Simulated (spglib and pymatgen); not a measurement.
```cif
data_Fe6Ge6Nb
_chemical_formula_sum 'Nb1 Fe6 Ge6'
_space_group_name_H-M_alt 'P6/mmm'
_space_group_IT_number 191
_space_group_name_Hall '-P 6 2'
_cell_length_a 5.01491
_cell_length_b 5.01491
_cell_length_c 8.14553
_cell_angle_alpha 90.000
_cell_angle_beta 90.000
_cell_angle_gamma 120.000
loop_
_atom_site_label
_atom_site_type_symbol
_atom_site_symmetry_multiplicity
_atom_site_Wyckoff_symbol
_atom_site_fract_x
_atom_site_fract_y
_atom_site_fract_z
_atom_site_occupancy
Nb1 Nb 1 a 0.00000 0.00000 0.00000 1
Fe1 Fe 6 i 0.50000 0.50000 0.24912 1
Ge1 Ge 2 e 0.00000 0.00000 0.33743 1
Ge2 Ge 2 d 0.33333 0.66667 0.50000 1
Ge3 Ge 2 c 0.33333 0.66667 0.00000 1
```

Task: What layers does a cut along (101) meet, and what is the surface unit cell?

Result: Surface mesh 5.015 Å × 9.566 Å, angle 105.2°, area 46.29 Å². The stacking repeats (up to a lateral shift) every 3.832 Å. Layers (atoms within 0.1 Å grouped), per mesh:

| layer | height (Å) | atoms | gap to next (Å) |
|---|---|---|---|
| 1 | 0.01 | Ge2 | 0.33 |
| 2 | 0.33 | Fe3 | 0.32 |
| 3 | 0.65 | Ge | 0.64 |
| 4 | 1.29 | Nb | 0.64 |
| 5 | 1.93 | Ge | 0.32 |
| 6 | 2.25 | Fe3 | 0.33 |
| 7 | 2.58 | Ge2 | 1.26 |

The structure is the DFT-relaxed one (GGA, GGA+U or r2SCAN) of Materials Project entry mp-19887. Worked out with spglib and pymatgen to 0.01 Å.
